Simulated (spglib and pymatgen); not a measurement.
# Ho(FeGe)6: one structure

```cif
data_Fe24Ge24Ho4
_chemical_formula_sum 'Ho4 Fe24 Ge24'
_space_group_name_H-M_alt 'Cmcm'
_space_group_IT_number 63
_space_group_name_Hall '-C 2c 2'
_cell_length_a 8.12840
_cell_length_b 17.68950
_cell_length_c 5.10984
_cell_angle_alpha 90.000
_cell_angle_beta 90.000
_cell_angle_gamma 90.000
loop_
_atom_site_label
_atom_site_type_symbol
_atom_site_symmetry_multiplicity
_atom_site_Wyckoff_symbol
_atom_site_fract_x
_atom_site_fract_y
_atom_site_fract_z
_atom_site_occupancy
Ho1 Ho 4 c 0.00000 0.12630 0.25000 1
Fe1 Fe 8 d 0.25000 0.25000 0.00000 1
Fe2 Fe 8 e 0.24970 0.00000 0.00000 1
Fe3 Fe 8 g 0.24950 0.37500 0.25000 1
Ge1 Ge 4 c 0.00000 0.04230 0.75000 1
Ge2 Ge 4 c 0.00000 0.45850 0.25000 1
Ge3 Ge 4 c 0.00000 0.21070 0.75000 1
Ge4 Ge 4 c 0.00000 0.29470 0.25000 1
Ge5 Ge 8 g 0.34640 0.12450 0.25000 1
```

Which lines does a powder of this crystal give with Fe Kα radiation (λ = 1.93735 Å)?

Simulated powder pattern, Fe Kα, λ = 1.93735 Å (kinematic, ideal powder, no thermal factors, no anomalous dispersion; the 30 strongest lines at most, above 1 %, up to 2θ = 90°):

```csv
2θ (°),d (Å),I/Imax (%),hkl
15.07,7.386,9.6,(110)
26.65,4.202,6.4,(111)
37.77,2.993,5.6,(221)
42.41,2.678,16,(310)
44.56,2.555,37,(002)
44.58,2.554,73,(061)
46.34,2.462,13,(330)
48.20,2.372,23,(311)
51.79,2.218,19,(331)
51.94,2.212,52,(042)
51.96,2.211,25,(080)
53.21,2.163,50,(202)
53.23,2.162,100,(261)
53.53,2.151,8.8,(350)
56.94,2.032,36,(400)
58.50,1.983,15,(351)
59.81,1.943,37,(242)
59.83,1.942,19,(280)
63.20,1.849,10,(312)
63.28,1.847,15,(421)+(440)
66.24,1.773,9.0,(332)
67.75,1.738,7.0,(371)
72.13,1.646,7.4,(352)
75.06,1.590,7.8,(461)
80.62,1.497,5.5,(372)
80.67,1.497,6.6,(442)
82.11,1.475,14,(063)
82.16,1.474,6.8,(0 12 0)
88.65,1.386,26,(263)
88.69,1.386,13,(2 12 0)
```

Structure: Materials Project mp-1193628, relaxed with DFT. Worked out with spglib and pymatgen to 0.01 Å.
